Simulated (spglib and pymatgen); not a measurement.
# Li3VH16O12: a form to analyse

An unreduced description of a crystal follows.

```yaml
crystal:
  lattice:
    - [4.14569, -8.32635, -1.45972]
    - [-0.67248, 10.89539, -3.41907]
    - [2.35367, -6.45782, 7.06216]
  atoms:
    - { symbol: H, position: [0.84031, 0.25106, 0.26692] }
    - { symbol: H, position: [0.74021, 0.80416, 0.84282] }
    - { symbol: H, position: [0.57361, 0.74206, 0.38572] }
    - { symbol: H, position: [0.93261, 0.04026, 0.66902] }
    - { symbol: H, position: [0.08841, 0.76506, 0.57242] }
    - { symbol: H, position: [0.97231, 0.57956, 0.13152] }
    - { symbol: H, position: [0.22561, 0.89976, 0.48352] }
    - { symbol: H, position: [0.94451, 0.75136, 0.98542] }
    - { symbol: H, position: [0.23901, 0.30886, 0.70362] }
    - { symbol: H, position: [0.17241, 0.58156, 0.06222] }
    - { symbol: H, position: [0.82881, 0.43086, 0.56262] }
    - { symbol: H, position: [0.60421, 0.40846, 0.15602] }
    - { symbol: H, position: [0.53591, 0.09076, 0.93072] }
    - { symbol: H, position: [0.95341, 0.05346, 0.09872] }
    - { symbol: H, position: [0.06341, 0.62016, 0.81182] }
    - { symbol: H, position: [0.73281, 0.90416, 0.31612] }
    - { symbol: Li, position: [0.57551, 0.13496, 0.68832] }
    - { symbol: Li, position: [0.23371, 0.29446, 0.96082] }
    - { symbol: Li, position: [0.44121, 0.09846, 0.26492] }
    - { symbol: O, position: [0.36001, 0.79186, 0.85782] }
    - { symbol: O, position: [0.42561, 0.41586, 0.56812] }
    - { symbol: O, position: [0.92031, 0.05456, 0.01892] }
    - { symbol: O, position: [0.58971, 0.66176, 0.45132] }
    - { symbol: O, position: [0.13561, 0.26916, 0.80062] }
    - { symbol: O, position: [0.63601, 0.27736, 0.98752] }
    - { symbol: O, position: [0.25671, 0.98436, 0.64632] }
    - { symbol: O, position: [0.80481, 0.37976, 0.42512] }
    - { symbol: O, position: [0.17101, 0.74616, 0.20972] }
    - { symbol: O, position: [0.89121, 0.53426, 0.79792] }
    - { symbol: O, position: [0.55941, 0.78426, 0.33862] }
    - { symbol: O, position: [0.01571, 0.08706, 0.26612] }
    - { symbol: V, position: [0.34691, 0.49026, 0.53892] }
```

### Question
Determine the space group and list the independent atoms.

### Answer
Triclinic, point group 1, Pearson symbol aP32; the primitive cell holds 32 atoms. Sites, in one of the equivalent choices of origin:

Space group P1 (No. 1); a = 5.983 Å, b = 6.517 Å, c = 7.338 Å, α = 89.51°, β = 89.36°, γ = 89.21°

| atom | site | symmetry | x | y | z |
|---|---|---|---|---|---|
| Li | 1a | 1 | 0.6003 | 0.7332 | 0.0640 |
| Li | 1a | 1 | 0.0038 | 0.2331 | 0.3564 |
| Li | 1a | 1 | 0.5025 | 0.1201 | 0.5852 |
| V | 1a | 1 | 0.0864 | 0.6154 | 0.8519 |
| H | 1a | 1 | 0.3538 | 0.5826 | 0.3125 |
| H | 1a | 1 | 0.5451 | 0.6985 | 0.4169 |
| H | 1a | 1 | 0.5503 | 0.1187 | 0.9806 |
| H | 1a | 1 | 0.3522 | 0.0474 | 0.1094 |
| H | 1a | 1 | 0.0431 | 0.6120 | 0.4550 |
| H | 1a | 1 | 0.0070 | 0.6054 | 0.2352 |
| H | 1a | 1 | 0.0507 | 0.1955 | 0.0177 |
| H | 1a | 1 | 0.0129 | 0.9615 | 0.0901 |
| H | 1a | 1 | 0.1144 | 0.9787 | 0.6011 |
| H | 1a | 1 | 0.1115 | 0.2104 | 0.6736 |
| H | 1a | 1 | 0.6172 | 0.1505 | 0.2657 |
| H | 1a | 1 | 0.6197 | 0.3741 | 0.3521 |
| H | 1a | 1 | 0.4979 | 0.4067 | 0.8322 |
| H | 1a | 1 | 0.7473 | 0.3143 | 0.8081 |
| H | 1a | 1 | 0.4998 | 0.7584 | 0.7114 |
| H | 1a | 1 | 0.7499 | 0.8008 | 0.6349 |
| O | 1a | 1 | 0.0144 | 0.7458 | 0.6511 |
| O | 1a | 1 | 0.0151 | 0.3563 | 0.8356 |
| O | 1a | 1 | 0.3749 | 0.6327 | 0.8823 |
| O | 1a | 1 | 0.9333 | 0.7190 | 0.0342 |
| O | 1a | 1 | 0.5180 | 0.6121 | 0.3065 |
| O | 1a | 1 | 0.5182 | 0.0303 | 0.0909 |
| O | 1a | 1 | 0.0773 | 0.5311 | 0.3410 |
| O | 1a | 1 | 0.0766 | 0.0982 | 0.1234 |
| O | 1a | 1 | 0.1679 | 0.1211 | 0.5701 |
| O | 1a | 1 | 0.6707 | 0.2287 | 0.3750 |
| O | 1a | 1 | 0.5844 | 0.2769 | 0.8025 |
| O | 1a | 1 | 0.5861 | 0.8304 | 0.6112 |

Structure: Materials Project mp-1201415, relaxed with DFT. By spglib and pymatgen, symprec 0.01 Å.
